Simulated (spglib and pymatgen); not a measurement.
Simulated powder pattern, Co Kα, λ = 1.79026 Å (kinematic, ideal powder, no thermal factors, no anomalous dispersion; the 14 strongest lines at most, above 1 %, up to 2θ = 90°):

| 2θ (°) | I/Imax (%) |
|---|---|
| 25.27 | 32 |
| 31.06 | 42 |
| 32.65 | 70 |
| 34.73 | 44 |
| 35.51 | 36 |
| 36.06 | 75 |
| 36.23 | 86 |
| 36.52 | 49 |
| 36.77 | 54 |
| 36.98 | 100 |
| 38.30 | 55 |
| 45.96 | 49 |
| 51.90 | 33 |
| 66.25 | 31 |

**Question.** Which structure gives this pattern?
(A) Eu3(SiNi3)2, Im-3m (No. 229), a = b = c = 8.8903 Å, α = β = γ = 90.00°
(B) Eu2SiO4, P2₁/c (No. 14), a = 5.6556 Å, b = 7.0798 Å, c = 10.9172 Å, α = γ = 90.00°, β = 117.57°
(C) CuSiO3, Pmma (No. 51), a = 8.9581 Å, b = 2.8603 Å, c = 4.9182 Å, α = β = γ = 90.00°
(D) EuSi2Ni9, I4₁/amd, origin choice 1 (No. 141), a = b = 9.8015 Å, c = 6.2031 Å, α = β = γ = 90.00°

**Answer.** B, Eu2SiO4, P2₁/c (No. 14), a = 5.6556 Å, b = 7.0798 Å, c = 10.9172 Å, α = γ = 90.00°, β = 117.57°

Other candidates: EuSi2Ni9, DFT-relaxed, Materials Project mp-1190872; Eu3(SiNi3)2, DFT-relaxed, Materials Project mp-1191000; CuSiO3, DFT-relaxed, Materials Project mp-16053.

Coordinates from mp-554546 of the Materials Project (computed, not measured). (spglib and pymatgen; tolerance 0.01 Å.)
